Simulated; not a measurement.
Consider PdS2 (layers cut from the bulk crystal).

The cell holds 6 atoms: 4 S and 2 Pd. Cell: a = 5.359 Å, b = 5.474 Å, c = 25.800 Å, α = 90.0°, β = 90.0°, γ = 90.0°. It derives from PdS2. Vacuum lies along c.

```xyz
6
Lattice="5.3590 0.0000 0.0000 0.0000 5.4736 0.0000 0.0000 0.0000 25.8000" Properties=species:S:1:pos:R:3
S     2.1225    4.8621   12.2513
S     0.5570    2.1253   12.2513
Pd    2.6795    2.7368   12.9000
Pd    0.0000    0.0000   12.9000
S     3.2364    0.6115   13.5487
S     4.8020    3.3483   13.5487
```

The structure was relaxed with PBEsol-D3(BJ). The runs that relaxed it are not among those shown. PAW set soft_2, made with PBE.

Gaps computed with an electronic-structure code without a self-energy: PBEsol 1.39 eV, PBEsol+SOC 1.37 eV and HSE06 2.43 eV.

Estimate the G0W0@PBEsol gap with 2×2×1 mesh, 607 empty bands, screening to 50 eV, default PAW files.

About 2.61 eV: on its mesh the run moves the gap from 1.36 eV by +1.25 eV. Among the scalar-relativistic levels given, HSE06 is nearest (−0.18 eV). Bands and cutoff are finite, so the gap is not at the basis limit. The miss can reach some tenths of an eV and take either sign; the mesh is an error of its own. Mesh or cutoff lie under what a gap needs, so these runs test behaviour and cost; their gaps are not to be quoted. The mesh in the plane is coarse for a sheet; gap and any exciton binding can still move on denser ones. The runs have no spin polarisation. For a closed low-spin shell that is the natural state; where a d or f shell is open it is a constraint, and the gap is then not the crystal's own. With d states at the gap, one-shot GW leans hard on its start. The many-body steps are scalar-relativistic: spin-orbit coupling is not in them.

Wall times in the study that this comes from, which may hold more runs than are used here (PdS2, 6 atoms, cutoff 420 eV), all on 4 threads of Arm Neoverse V1, shared host:

| run | level | k-mesh | empty bands | screening cutoff | frequencies | wall time |
| --- | --- | --- | --- | --- | --- | --- |
| SCF and bands | PBEsol | 4×4×1 | – | – | – | 15 s |
| G0W0 | PBEsol | 2×2×1 | 607 | 50 eV | contour deformation | 3.1 min |
| SCF and bands | HSE06 | 2×2×1 | – | – | – | 1.9 min |
| SCF and bands | PBEsol, spin-orbit | 4×4×1 | – | – | – | 70 s |

[Paths, hosts, dates, memory and timing lines, banners, echoed tables and standing remarks are left out of the program output.]

[Logs are printed without paths, hosts, clocks, repeated set-up lines and the standing remarks that a program may print on its own settings, such as how far it seeks lower states.]

[Runs of the session that timed out or met a known fault of the program may be left out.]

[Cells called generated may have been cut or substituted from an entry of the Crystallography Open Database or the Materials Project.]

[Hosts, paths, dates, database ids (printed as entryN), source tags and the programs' standing remarks are cut or masked in the printed files.]
